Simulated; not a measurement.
MgS: one structure

Space group P-6m2 (No. 187); a = b = 3.5907 Å, c = 3.2917 Å, α = β = 90.00°, γ = 120.00°

```
atom  site  symmetry       x       y       z
----  ----  --------  ------  ------  ------
Mg      1a      -6m2  0.0000  0.0000  0.0000
S       1f      -6m2  0.6667  0.3333  0.5000
```

Question: List the strongest reflections for Co Kα radiation (λ = 1.79026 Å).

Answer: Simulated powder pattern, Co Kα, λ = 1.79026 Å (kinematic, ideal powder, no thermal factors, no anomalous dispersion; the 30 strongest lines at most, above 1 %, up to 2θ = 90°):

| 2θ (°) | d (Å) | I/Imax (%) | hkl |
|---|---|---|---|
| 31.56 | 3.292 | 1.4 | (0001) |
| 33.46 | 3.110 | 47 | (1 0 -1 0) |
| 46.66 | 2.260 | 100 | (1 0 -1 1) |
| 59.81 | 1.795 | 31 | (1 1 -2 0) |
| 65.90 | 1.646 | 7.6 | (0002) |
| 70.30 | 1.555 | 4.8 | (2 0 -2 0) |
| 75.96 | 1.455 | 7.7 | (1 0 -1 2) |
| 79.09 | 1.406 | 20 | (2 0 -2 1) |

Cell and atoms are relaxed ones (r2SCAN, not spin-polarised, no dispersion term). This is a model phase: the elements were set into a structure type, and it need not exist. (spglib and pymatgen; tolerance 0.01 Å.)
